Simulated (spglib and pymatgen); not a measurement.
Film: BaZn5, Cmcm (No. 63), a = 10.7941 Å, b = 8.2850 Å, c = 5.3099 Å, α = β = γ = 90.00°.

Substrate: AlN, P6₃mc (No. 186), a = b = 3.1286 Å, c = 5.0170 Å, α = β = 90.00°, γ = 120.00°; face (110).

Problem. Find a small coincidence cell for low-index faces of BaZn5 on AlN (110), and its misfit.

Solution. One answer among several that fit: lattice matching after Zur and McGill, cells up to 250 Å², about 3 % in length and 1 % in angle, strain as put on the film; geometry alone, chemistry at the interface ignored.

```csv
film face,film meshes,substrate meshes,area (Å²),side 1 (Å),side 2 (Å),angle (°),strain 1 (%),strain 2 (%)
(100),3,5,135.9,5.42,25.08,90.0,+2.1,+0.9
(010),none,–,–,–,–,–,–,–
(001),5,8,217.5,10.84,20.79,74.9,+0.4,-2.9
(110),3,4,108.7,5.42,20.07,90.0,+2.1,-1.7
```

AlN: Coordinates from mp-661 of the Materials Project (computed, not measured).

Structure: Materials Project mp-303, relaxed with DFT. Analysis: spglib and pymatgen, 0.01 Å.
